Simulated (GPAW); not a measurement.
# Work function of S/Ir(111) at several levels

How far do functional and basis move the work function of S/Ir(111)?

Method: GPAW, PAW setups; slab in vacuum, relaxation, in the first sound run; inputs show where later runs differ, in GPAW 26.7.0.

## 1. The structure

The cell holds 5 atoms: 4 Ir and 1 S. Cell: a = 2.715 Å, b = 2.715 Å, c = 24.642 Å, α = 90.0°, β = 90.0°, γ = 60.0°. Vacuum lies along c.

Structure file:

```cif
data_structure
_symmetry_space_group_name_H-M 'P 1'
_symmetry_Int_Tables_number 1
_cell_length_a 2.7153
_cell_length_b 2.7153
_cell_length_c 24.6417
_cell_angle_alpha 90.000
_cell_angle_beta 90.000
_cell_angle_gamma 60.000
_cell_volume 157.34
loop_
_atom_site_label
_atom_site_type_symbol
_atom_site_fract_x
_atom_site_fract_y
_atom_site_fract_z
_atom_site_occupancy
Ir1 Ir 0.00000 0.00000 0.32465 1
Ir2 Ir 0.33333 0.33333 0.41462 1
Ir3 Ir 0.66667 0.66667 0.50459 1
Ir4 Ir 0.00000 0.00000 0.59456 1
S5 S 0.33333 0.33333 0.67535 1
```

## 2. Relaxation

Forces are removed first; all later runs use this geometry. The lowest 2 atoms are held at bulk positions and keep their forces.

Contents of run.py:

```python
import json
import numpy as np
from ase import Atoms
from ase.constraints import FixAtoms
from ase.optimize import BFGS
from gpaw import GPAW, PW

slab = Atoms(
    ['Ir', 'Ir', 'Ir', 'Ir', 'S'],
    positions=[
        [0.00000, 0.00000, 8.00000],
        [1.35765, 0.78384, 10.21703],
        [2.71529, 1.56767, 12.43405],
        [0.00000, 0.00000, 14.65108],
        [1.35765, 0.78384, 16.64169]],
    cell=[[2.71529, 0.0, 0.0], [1.35765, 2.35151, 0.0], [0.0, 0.0, 24.64169]],
    pbc=[True, True, False])

slab.calc = GPAW(mode=PW(400), xc='PBE', kpts={'size': (13, 13, 1), 'gamma': True},
                 occupations={'name': 'fermi-dirac', 'width': 0.1}, nbands='160%',
                 convergence={'density': 1e-05}, maxiter=200,
                 poissonsolver={'dipolelayer': 'xy'},
                 symmetry={'tolerance': 1e-3, 'extra_ids': [1, 1, 0, 0, 0]}, txt='slab.txt')
result = {}
slab.set_constraint(FixAtoms([0, 1]))
path = []
opt = BFGS(slab, maxstep=0.2)
opt.attach(lambda: path.append((slab.get_potential_energy(), slab.positions.tolist(), slab.get_forces().tolist())))
result['relaxed'] = bool(opt.run(fmax=0.03, steps=40))
result['path'] = path
energy = slab.get_potential_energy()
fermi = slab.calc.get_fermi_level()
v = slab.calc.get_electrostatic_potential().mean((0, 1)) - fermi
n = slab.calc.get_pseudo_density().mean((0, 1))
L = slab.cell[2, 2]
z = np.arange(len(v)) * L / len(v)
low, high = slab.positions[:, 2].min(), slab.positions[:, 2].max()
below, above = np.interp([low - 5.8, high + 5.8], z, v)
slopes = [np.interp(x, z, np.gradient(v, z)) for x in (low - 5.8, high + 5.8)]
eps = np.array([[slab.calc.get_eigenvalues(k, s) for k in range(len(slab.calc.get_ibz_k_points()))]
                for s in range(slab.calc.get_number_of_spins())]) - fermi
top, bottom = eps[eps < 0].max(), eps[eps > 0].min()
dipole = slab.get_dipole_moment()[2]
print(f'energy {energy:.4f} eV, Fermi level {fermi:.4f} eV, dipole {dipole:.5f} e A')
print(f'potential 5.8 A off the faces, from the Fermi level: lower {below:.4f} eV, upper {above:.4f} eV')
print(f'slope of the potential there: lower {slopes[0]:.5f}, upper {slopes[1]:.5f} eV/A')
print(f'nearest levels on the mesh: {top:.4f} and {bottom:.4f} eV')
print('magnetic moment', round(slab.get_magnetic_moment(), 3))
result.update(energy=energy, fermi=fermi, dipole=dipole, below=below, above=above, slopes=slopes, edges=[top, bottom],
              z=z.tolist(), v=v.tolist(), n=n.tolist(), positions=slab.positions.tolist(),
              forces=slab.get_forces(apply_constraint=False).tolist(), moments=slab.get_magnetic_moments().tolist())
json.dump(result, open('result.json', 'w'))
```

On the command line:

```bash
$ OMP_NUM_THREADS=1 OPENBLAS_NUM_THREADS=1 python run.py
```

Output:

```text
Step          Energy          fmax
BFGS:    0      -39.683450        1.175435
BFGS:    1      -39.708588        0.934285
BFGS:    2      -39.750076        0.232828
BFGS:    3      -39.751158        0.158952
BFGS:    4      -39.751627        0.107243
BFGS:    5      -39.752142        0.027951
energy -39.6673 eV, Fermi level 3.6317 eV, dipole 0.04204 e A
potential 5.8 A off the faces, from the Fermi level: lower 5.4622 eV, upper 4.2754 eV
slope of the potential there: lower 0.00005, upper -0.00050 eV/A
nearest levels on the mesh: -0.0005 and 0.0016 eV
magnetic moment 0.0
```

Run time: 6.6 min. Hardware: 1 thread of Intel Xeon Platinum 8375C at 2.90GHz (Ice Lake), shared host; peak memory 0.23 GiB.

Step by step:

| step | energy less that of the first step (eV) | largest force (eV/Å) |
| --- | --- | --- |
| 1 | 0.0000 | 1.1754 |
| 2 | -0.0255 | 0.9343 |
| 3 | -0.0691 | 0.2328 |
| 4 | -0.0698 | 0.1590 |
| 5 | -0.0701 | 0.1072 |
| 6 | -0.0705 | 0.0280 |

The atoms that moved most (Å):

| atom | dx | dy | dz | length |
| --- | --- | --- | --- | --- |
| Ir4 | 0.000 | 0.000 | 0.079 | 0.079 |
| S5 | 0.000 | 0.000 | -0.050 | 0.050 |

Final coordinates:

```xyz
5
Lattice="2.7153 0.0000 0.0000 1.3576 2.3515 0.0000 0.0000 0.0000 24.6417" Properties=species:S:1:pos:R:3
Ir    0.0000    0.0000    8.0000
Ir    1.3576    0.7838   10.2170
Ir    2.7153    1.5677   12.4310
Ir    0.0000    0.0000   14.7296
S     1.3576    0.7838   16.5914
```

This step gave:

```yaml
dipole_along_the_normal: 0.04204 e·Å
levels_nearest_the_fermi_level_on_the_mesh: -5.39e-4, 0.001621 eV from the Fermi level
upper_work_function: 4.275 eV
lower_work_function: 5.462 eV
```

The electrostatic potential energy of an electron (without an applied field's), less the Fermi level, planar mean oscillates, so the rows of the table below give means over windows of 2.16 Å about each position, cut where the curve ends. Its maxima inside the range that stand out by 2 % of the span (Å: eV): 9.1: -1.81, 11.3: -2.08, 13.6: -1.31, 15.7: -5.00. Its minima: 8.0: -30.9, 10.3: -31.2, 12.4: -31.3, 14.7: -31.4, 16.6: -28.2.

The electrostatic potential energy of an electron (without an applied field's), less the Fermi level, planar mean by z; means over each step:

| z (Å) | electrostatic potential energy of an electron (without an applied field's), less the Fermi level, planar mean (eV) |
| --- | --- |
| 1.08 | 5.41 |
| 3.24 | 5.46 |
| 5.40 | 5.24 |
| 7.56 | -12.9 |
| 9.72 | -14.9 |
| 11.88 | -14.9 |
| 14.04 | -14.2 |
| 16.20 | -14.0 |
| 18.36 | 3.16 |
| 20.52 | 4.27 |
| 22.68 | 4.28 |

The pseudo valence density, planar mean oscillates, so the rows of the table below give means over windows of 2.26 Å about each position, cut where the curve ends. Its maxima inside the range that stand out by 2 % of the span (Å: e/Å³): 8.0: 2.28, 10.3: 2.26, 12.5: 2.20, 14.8: 2.27, 16.2: 0.597, 16.8: 0.563. Its minima: 9.0: 0.390, 11.3: 0.381, 13.6: 0.340, 15.8: 0.494, 16.6: 0.499.

The pseudo valence density, planar mean by z; means over each step:

z (Å), pseudo valence density, planar mean (e/Å³) and a bar:
```
     3.39       0.00 
     5.65       0.02 #
     7.91       1.01 #############################
    10.17       1.05 ##############################
    12.43       1.04 #############################
    14.69       1.06 ##############################
    16.95       0.39 ###########
    19.21       0.00 
    21.47       0.00
```

The relaxation lowered the energy of the cell by 0.0705 eV (energies extrapolated to zero smearing; the optimiser's log prints free energies). The largest force left on a free atom is 0.028 eV/Å.

## 3. The slab's potential

The work function is the vacuum plateau of the electrostatic potential less the Fermi level; a dipole layer lets the two faces have plateaus of their own.

This step: GPAW, PAW setups; slab in vacuum (GPAW 26.7.0).

Edit run.py of step 2 so:

```diff
@@ -3,4 +3,2 @@
 from ase import Atoms
-from ase.constraints import FixAtoms
-from ase.optimize import BFGS
 from gpaw import GPAW, PW
@@ -12,5 +10,5 @@
         [1.35765, 0.78384, 10.21703],
-        [2.71529, 1.56767, 12.43405],
-        [0.00000, 0.00000, 14.65108],
-        [1.35765, 0.78384, 16.64169]],
+        [2.71529, 1.56767, 12.43096],
+        [-0.00000, -0.00000, 14.72963],
+        [1.35765, 0.78384, 16.59142]],
     cell=[[2.71529, 0.0, 0.0], [1.35765, 2.35151, 0.0], [0.0, 0.0, 24.64169]],
@@ -22,10 +20,4 @@
                  poissonsolver={'dipolelayer': 'xy'},
-                 symmetry={'tolerance': 1e-3, 'extra_ids': [1, 1, 0, 0, 0]}, txt='slab.txt')
+                 symmetry={'tolerance': 1e-3}, txt='slab.txt')
 result = {}
-slab.set_constraint(FixAtoms([0, 1]))
-path = []
-opt = BFGS(slab, maxstep=0.2)
-opt.attach(lambda: path.append((slab.get_potential_energy(), slab.positions.tolist(), slab.get_forces().tolist())))
-result['relaxed'] = bool(opt.run(fmax=0.03, steps=40))
-result['path'] = path
 energy = slab.get_potential_energy()
```

Output:

```text
energy -39.6673 eV, Fermi level 3.6316 eV, dipole 0.04213 e A
potential 5.8 A off the faces, from the Fermi level: lower 5.4621 eV, upper 4.2758 eV
slope of the potential there: lower 0.00003, upper -0.00048 eV/A
nearest levels on the mesh: -0.0006 and 0.0016 eV
magnetic moment 0.0
```

Wall time 92 s (1 thread); peak memory 0.23 GiB.

This step gave:

```yaml
dipole_along_the_normal: 0.04213 e·Å
levels_nearest_the_fermi_level_on_the_mesh: -5.89e-4, 0.001632 eV from the Fermi level
upper_work_function: 4.276 eV
```

The electrostatic potential energy of an electron (without an applied field's), less the Fermi level, planar mean oscillates, so the rows of the table below give means over windows of 2.16 Å about each position, cut where the curve ends. Its maxima inside the range that stand out by 2 % of the span (Å: eV): 9.1: -1.81, 11.3: -2.08, 13.6: -1.31, 15.7: -5.00. Its minima: 8.0: -30.9, 10.3: -31.2, 12.4: -31.3, 14.7: -31.4, 16.6: -28.2.

Electrostatic potential energy of an electron (without an applied field's), less the Fermi level, planar mean against z; means over each step:

z (Å), electrostatic potential energy of an electron (without an applied field's), less the Fermi level, planar mean (eV) and a bar from the least value:
```
     1.08        5.4 ##############################
     3.24        5.5 ##############################
     5.40        5.2 ##############################
     7.56      -12.9 ###
     9.72      -14.9 
    11.88      -14.9 
    14.04      -14.2 #
    16.20      -14.0 #
    18.36        3.2 ###########################
    20.52        4.3 ############################
    22.68        4.3 ############################
```

Pseudo valence density, planar mean against z:

z (Å), pseudo valence density, planar mean (e/Å³) and a bar:
```
      4.0       0.00 
      4.5       0.00 
      5.0       0.00 
      5.5       0.00 
      6.0       0.01 
      6.5       0.06 #
      7.0       0.24 ###
      7.5       0.95 #############
      8.0       2.26 ##############################
      8.5       0.96 #############
      9.0       0.41 #####
      9.5       0.58 ########
     10.0       1.83 ########################
     10.5       1.62 ######################
     11.0       0.52 #######
     11.5       0.42 ######
     12.0       1.15 ###############
     12.5       2.19 #############################
     13.0       0.79 ###########
     13.5       0.35 #####
     14.0       0.55 #######
     14.5       1.79 ########################
     15.0       1.68 ######################
     15.5       0.58 ########
     16.0       0.54 #######
     16.5       0.54 #######
     17.0       0.53 #######
     17.5       0.21 ###
     18.0       0.05 #
     18.5       0.01 
     19.0       0.00 
     19.5       0.00 
     20.0       0.00
```

Force by atom:

| atom | x (eV/Å) | y (eV/Å) | z (eV/Å) | size |
| --- | --- | --- | --- | --- |
| Ir1 | 0.000 | 0.000 | 0.194 | 0.194 |
| Ir2 | 0.000 | 0.000 | -0.239 | 0.239 |
| Ir3 | 0.000 | 0.000 | 0.002 | 0.002 |
| Ir4 | 0.000 | 0.000 | 0.029 | 0.029 |
| S5 | 0.000 | 0.000 | 0.011 | 0.011 |

The potential is flat to 4.8e-4 eV/Å where it is read, so the vacuum is wide enough.

## 4. Self-consistent run: xc = "revPBE"

The same geometry under revPBE, to see how far the functional moves the levels against the vacuum.

Edit run.py of step 3 so:

```diff
@@ -16,3 +16,3 @@
 
-slab.calc = GPAW(mode=PW(400), xc='PBE', kpts={'size': (13, 13, 1), 'gamma': True},
+slab.calc = GPAW(mode=PW(400), xc='revPBE', kpts={'size': (13, 13, 1), 'gamma': True},
                  occupations={'name': 'fermi-dirac', 'width': 0.1}, nbands='160%',
```

Output:

```text
energy -37.3444 eV, Fermi level 3.7194 eV, dipole 0.04114 e A
potential 5.8 A off the faces, from the Fermi level: lower 5.3301 eV, upper 4.1715 eV
slope of the potential there: lower 0.00002, upper -0.00046 eV/A
nearest levels on the mesh: -0.0002 and 0.0134 eV
magnetic moment 0.0
```

Wall time 93 s (1 thread); peak memory 0.23 GiB.

Numbers from this step:

| Item | Value |
| --- | --- |
| dipole along the normal | 0.04114 e·Å |
| levels nearest the Fermi level on the mesh | -1.98e-4, 0.01335 eV from the Fermi level |
| upper work function | 4.172 eV |
| lower work function | 5.330 eV |

Table of electrostatic potential energy of an electron (without an applied field's), less the Fermi level, planar mean by z:

z (Å), electrostatic potential energy of an electron (without an applied field's), less the Fermi level, planar mean (eV) and a bar from the least value:
```
      0.0        4.8 ##############################
      0.5        5.3 ##############################
      1.0        5.3 ##############################
      1.5        5.3 ##############################
      2.0        5.3 ##############################
      2.5        5.3 ##############################
      3.0        5.3 ##############################
      3.5        5.3 ##############################
      4.0        5.3 ##############################
      4.5        5.3 ##############################
      5.0        5.3 ##############################
      5.5        5.2 ##############################
      6.0        5.0 ##############################
      6.5        4.0 #############################
      7.0       -0.1 ##########################
      7.5      -14.5 ##############
      8.0      -30.8 
      8.5      -15.0 #############
      9.0       -2.2 ########################
      9.5       -7.6 ###################
     10.0      -27.3 ###
     10.5      -24.9 #####
     11.0       -5.9 #####################
     11.5       -3.2 #######################
     12.0      -18.4 ##########
     12.5      -30.7 
     13.0      -12.5 ###############
     13.5       -1.6 ########################
     14.0       -7.2 ####################
     14.5      -27.0 ###
     15.0      -25.9 ####
     15.5       -7.6 ###################
     16.0       -8.0 ###################
     16.5      -27.2 ###
     17.0      -12.8 ###############
     17.5        0.4 ##########################
     18.0        3.4 ############################
     18.5        4.0 #############################
     19.0        4.1 #############################
     19.5        4.2 #############################
     20.0        4.2 #############################
     20.5        4.2 #############################
     21.0        4.2 #############################
     21.5        4.2 #############################
     22.0        4.2 #############################
     22.5        4.2 #############################
     23.0        4.2 #############################
     23.5        4.2 #############################
     24.0        4.2 #############################
     24.5        4.5 #############################
```

The pseudo valence density, planar mean oscillates, so the rows of the table below give means over windows of 2.26 Å about each position, cut where the curve ends. Its maxima inside the range that stand out by 2 % of the span (Å: e/Å³): 8.0: 2.28, 10.3: 2.27, 12.5: 2.20, 14.8: 2.27, 16.2: 0.597, 16.8: 0.563. Its minima: 9.0: 0.390, 11.3: 0.381, 13.6: 0.339, 15.8: 0.494, 16.6: 0.498.

Table of pseudo valence density, planar mean by z; means over each step:

z (Å), pseudo valence density, planar mean (e/Å³) and a bar:
```
     3.39       0.00 
     5.65       0.02 #
     7.91       1.01 #############################
    10.17       1.05 ##############################
    12.43       1.04 #############################
    14.69       1.06 ##############################
    16.95       0.39 ###########
    19.21       0.00 
    21.47       0.00
```

Force by atom:

| atom | x (eV/Å) | y (eV/Å) | z (eV/Å) | size |
| --- | --- | --- | --- | --- |
| Ir1 | 0.000 | 0.000 | 0.050 | 0.050 |
| Ir2 | 0.000 | 0.000 | -0.234 | 0.234 |
| Ir3 | 0.000 | 0.000 | 0.018 | 0.018 |
| Ir4 | 0.000 | 0.000 | 0.033 | 0.033 |
| S5 | 0.000 | 0.000 | 0.131 | 0.131 |

The upper face's work function is 4.172 eV, against 4.276 eV in the first plane-wave PBE run at this geometry.

## 5. Self-consistent run: xc = "LDA"

The same geometry under LDA, to see how far the functional moves the levels against the vacuum.

Edit run.py of step 4 so:

```diff
@@ -16,3 +16,3 @@
 
-slab.calc = GPAW(mode=PW(400), xc='revPBE', kpts={'size': (13, 13, 1), 'gamma': True},
+slab.calc = GPAW(mode=PW(400), xc='LDA', kpts={'size': (13, 13, 1), 'gamma': True},
                  occupations={'name': 'fermi-dirac', 'width': 0.1}, nbands='160%',
```

Output:

```text
energy -46.1746 eV, Fermi level 3.3159 eV, dipole 0.04527 e A
potential 5.8 A off the faces, from the Fermi level: lower 5.8191 eV, upper 4.5437 eV
slope of the potential there: lower 0.00004, upper -0.00053 eV/A
nearest levels on the mesh: -0.0658 and 0.0004 eV
magnetic moment 0.0
```

Run time: 93 s. Hardware: 1 thread; peak memory 0.23 GiB.

This step gave:

* dipole along the normal: 0.04527 e·Å
* levels nearest the Fermi level on the mesh: -0.06582, 3.88e-4 eV from the Fermi level
* upper work function: 4.544 eV
* lower work function: 5.819 eV

The electrostatic potential energy of an electron (without an applied field's), less the Fermi level, planar mean oscillates, so the rows of the table below give means over windows of 2.16 Å about each position, cut where the curve ends. Its maxima inside the range that stand out by 2 % of the span (Å: eV): 9.1: -1.44, 11.3: -1.71, 13.6: -0.947, 15.7: -4.70. Its minima: 8.0: -30.6, 10.3: -30.9, 12.4: -31.0, 14.7: -31.1, 16.6: -27.9.

Electrostatic potential energy of an electron (without an applied field's), less the Fermi level, planar mean against z; means over each step:

| z (Å) | electrostatic potential energy of an electron (without an applied field's), less the Fermi level, planar mean (eV) |
| --- | --- |
| 1.08 | 5.76 |
| 3.24 | 5.82 |
| 5.40 | 5.60 |
| 7.56 | -12.6 |
| 9.72 | -14.6 |
| 11.88 | -14.6 |
| 14.04 | -13.9 |
| 16.20 | -13.8 |
| 18.36 | 3.41 |
| 20.52 | 4.54 |
| 22.68 | 4.54 |

The upper face's work function is 4.544 eV, against 4.276 eV in the first plane-wave PBE run at this geometry.

## 6. Self-consistent run: xc = "RPBE"

The same geometry under RPBE, to see how far the functional moves the levels against the vacuum.

Edit run.py of step 5 so:

```diff
@@ -16,3 +16,3 @@
 
-slab.calc = GPAW(mode=PW(400), xc='LDA', kpts={'size': (13, 13, 1), 'gamma': True},
+slab.calc = GPAW(mode=PW(400), xc='RPBE', kpts={'size': (13, 13, 1), 'gamma': True},
                  occupations={'name': 'fermi-dirac', 'width': 0.1}, nbands='160%',
```

Output:

```text
energy -36.8258 eV, Fermi level 3.7354 eV, dipole 0.04054 e A
potential 5.8 A off the faces, from the Fermi level: lower 5.3106 eV, upper 4.1691 eV
slope of the potential there: lower 0.00002, upper -0.00045 eV/A
nearest levels on the mesh: -0.0004 and 0.0132 eV
magnetic moment 0.0
```

Wall time 1.9 min (1 thread); peak memory 0.23 GiB.

Numbers from this step:

| Item | Value |
| --- | --- |
| dipole along the normal | 0.04054 e·Å |
| levels nearest the Fermi level on the mesh | -4.15e-4, 0.01316 eV from the Fermi level |
| upper work function | 4.169 eV |
| lower work function | 5.311 eV |

The electrostatic potential energy of an electron (without an applied field's), less the Fermi level, planar mean oscillates, so the rows of the table below give means over windows of 2.16 Å about each position, cut where the curve ends. Its maxima inside the range that stand out by 2 % of the span (Å: eV): 9.1: -1.90, 11.3: -2.17, 13.6: -1.40, 15.7: -5.08. Its minima: 8.0: -30.9, 10.3: -31.3, 12.4: -31.3, 14.7: -31.5, 16.6: -28.3.

The electrostatic potential energy of an electron (without an applied field's), less the Fermi level, planar mean by z; means over each step:

| z (Å) | electrostatic potential energy of an electron (without an applied field's), less the Fermi level, planar mean (eV) |
| --- | --- |
| 1.08 | 5.26 |
| 3.24 | 5.31 |
| 5.40 | 5.09 |
| 7.56 | -13.0 |
| 9.72 | -15.0 |
| 11.88 | -15.0 |
| 14.04 | -14.3 |
| 16.20 | -14.1 |
| 18.36 | 3.06 |
| 20.52 | 4.17 |
| 22.68 | 4.17 |

The upper face's work function is 4.169 eV, against 4.276 eV in the first plane-wave PBE run at this geometry.

(Continued in part 2 of 2.)

[Logs are printed without paths, hosts, clocks, repeated set-up lines and the standing remarks that a program may print on its own settings, such as how far it seeks lower states.]

[Hosts, paths, dates, database ids (printed as entryN), source tags and the programs' standing remarks are cut or masked in the printed files.]
